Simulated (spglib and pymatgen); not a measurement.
Space group Cmcm (No. 63); a = 4.735 Å, b = 17.241 Å, c = 4.639 Å, α = β = γ = 90.00°

```json
[
 {"atom": "Ba", "site": "4c", "symmetry": "m2m", "x": "0.0000", "y": "0.6049", "z": "0.2500"},
 {"atom": "As", "site": "4c", "symmetry": "m2m", "x": "0.0000", "y": "0.0399", "z": "0.7500"},
 {"atom": "As", "site": "4c", "symmetry": "m2m", "x": "0.0000", "y": "0.2496", "z": "0.2500"},
 {"atom": "Pt", "site": "4c", "symmetry": "m2m", "x": "0.0000", "y": "0.1893", "z": "0.7500"}
]
```

In the conventional cell, repeated periodically, the As atom at (0.0000, 0.2496, 0.2500) of the first cell is removed; no atom relaxes.

Which space group has the crystal after this change?

Orthorhombic, point group mm2 (order 4, from 8), Pearson symbol oP15. (No energy is implied.) Sites in one of the equivalent settings:

Space group Pmm2 (No. 25); a = 4.639 Å, b = 4.735 Å, c = 17.241 Å, α = β = γ = 90.00°

```csv
atom,site,symmetry,x,y,z
Ba,1b,mm2,0.0000,0.5000,0.1049
Ba,1c,mm2,0.5000,0.0000,0.3951
As,1b,mm2,0.0000,0.5000,0.4601
As,1c,mm2,0.5000,0.0000,0.0399
As,1d,mm2,0.5000,0.5000,0.2504
Pt,1c,mm2,0.5000,0.0000,0.1893
Pt,1b,mm2,0.0000,0.5000,0.3107
Ba,1a,mm2,0.0000,0.0000,0.6049
Ba,1d,mm2,0.5000,0.5000,0.8951
As,1a,mm2,0.0000,0.0000,0.9601
As,1d,mm2,0.5000,0.5000,0.5399
As,1c,mm2,0.5000,0.0000,0.7504
As,1b,mm2,0.0000,0.5000,0.7496
Pt,1d,mm2,0.5000,0.5000,0.6893
Pt,1a,mm2,0.0000,0.0000,0.8107
```

Coordinates from mp-9769 of the Materials Project (computed, not measured). By spglib and pymatgen, symprec 0.01 Å.
